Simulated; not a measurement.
A self-consistent single point of Si (R-3m, 2 atoms in the cell) with the unnamed code.

Level of theory: PBEsol, harder PAW files (source: dft) made with PBE (plane waves; the unnamed code).

The change in words: lattice scaled by 0.98; basis.ecutwfc: 420 eV → 255 eV; hamiltonian.pseudopotentials: {kind: paw} (the program's default PAW files) → {kind: paw, source: dft}. Reference geometry:
```xyz
2
Lattice="0.0000 2.7074 2.7074 2.7074 0.0000 2.7074 2.7074 2.7074 0.0000" Properties=species:S:1:pos:R:3 pbc="T T T"
Si     0.0289     0.0289     0.0289
Si     1.3537     1.3537     1.3537
```

Reference input (self-consistent single point, DFT, PBEsol, plane waves, default PAW files made with PBE): basis.ecutwfc = 420 eV; kpoints.mp_grid.grid = 8 8 8; hamiltonian.xc = pbesol; hamiltonian.pseudopotentials = {kind: paw} (the program's default PAW files); scf.occupations.method = fermi_dirac; scf.occupations.width = 0.01 eV. This run's input differs from it in these lines:

Input for the unnamed code:
```diff
@@ -3,5 +3,5 @@
   lattice:
-    - [0.00000000, 2.70735400, 2.70735400]
-    - [2.70735400, 0.00000000, 2.70735400]
-    - [2.70735400, 2.70735400, 0.00000000]
+    - [0.00000000, 2.65320700, 2.65320700]
+    - [2.65320700, 0.00000000, 2.65320700]
+    - [2.65320700, 2.65320700, 0.00000000]
   atoms:
@@ -10,3 +10,3 @@
 basis:
-  ecutwfc: 420.0 eV
+  ecutwfc: 255.0 eV
 kpoints:
@@ -18,2 +18,3 @@
     kind: paw
+    source: dft
 scf:
```

Log, with long lists cut:

```
SCF iter   1: F=—  HF=-1242.887075 eV  |F-HF|=—  |Δ(HF+E_count)|=         —  Δρ=4.96e-2  dr2=8.22e-1  ethr=3.10e-3  ⟨swp⟩=6.8  Hψ=4961  notcnv=0
all-band conjugate gradients solve this SCF's bands
preconditioner: auto → none
SCF iter   2: F=—  HF=-1242.665509 eV  |F-HF|=—  |Δ(HF+E_count)|=   2.22e-1  Δρ=2.11e-2  dr2=1.25e-1  ethr=3.10e-3  ⟨swp⟩=2.8  Hψ=1448  notcnv=0
SCF iter   3: F=—  HF=-1242.633856 eV  |F-HF|=—  |Δ(HF+E_count)|=   3.17e-2  Δρ=1.95e-3  dr2=8.91e-4  ethr=1.56e-3  ⟨swp⟩=1.4  Hψ=607  notcnv=0
SCF iter   4: F=—  HF=-1242.633852 eV  |F-HF|=—  |Δ(HF+E_count)|=   3.26e-6  Δρ=1.55e-4  dr2=4.96e-6  ethr=1.11e-5  ⟨swp⟩=2.2  Hψ=990  notcnv=0
SCF iter   5: F=—  HF=-1242.633705 eV  |F-HF|=—  |Δ(HF+E_count)|=   1.47e-4  Δρ=3.10e-5  dr2=2.80e-7  ethr=1.25e-9  ⟨swp⟩=8.3  Hψ=3314  notcnv=0
SCF iter   6: F=-1242.633705 eV  HF=-1242.633705 eV  |F-HF|=2.54e-8  |Δ(HF+E_count)|=   1.14e-8  Δρ=7.92e-6  dr2=3.58e-8  ethr=1.25e-9  ⟨swp⟩=6.0  Hψ=2470  notcnv=0
SCF 1 converged in 6 iterations: F = -1242.633705 eV  dr2 = 3.58e-8
Free energy (F): -1242.633705 eV
Internal energy: -1242.633705 eV  (E = F + TS)
E sigma→0 (E₀):  -1242.633705 eV
Entropy (-TS):   -0.000000 eV (-0.000 meV/atom)
Fermi energy:    7.228056 eV
--- Forces (eV/Å), atoms counted from 1 ---
  atom   1  Si    -0.47121196    -0.47121196    -0.47121196
  atom   2  Si     0.47121196     0.47121196     0.47121196
--- Stress (GPa, compression-positive) ---
        7.775101       1.689310       1.689310
        1.689310       7.775101       1.689310
        1.689310       1.689310       7.775101
  P = ⅓ Tr σ = 7.7751 GPa (77.751 kbar)
  The stress holds the Pulay correction. Without it, at fixed plane waves, as pw.x and ABINIT print it: P = 6.2396 GPa
```

The run converged in 6 iterations. Against the reference run the pressure goes from 1.11 to 7.78 GPa, the largest force goes from 0.737 to 0.816 eV/Å and the gap on the mesh goes from 0.342 to 0.243 eV.

The starting cell has typed, rounded lattice constants, without a prior relaxation at this level. Its lattice was rescaled by up to half a per cent. One atom was moved a little off its site on purpose. For this run, on top of that: lattice scaled by 0.98. The unnamed code's pressure includes its estimate of the finite-basis (Pulay) stress. Without the estimate this run gives 6.24 GPa. The cutoff lies below the one recommended for these files.
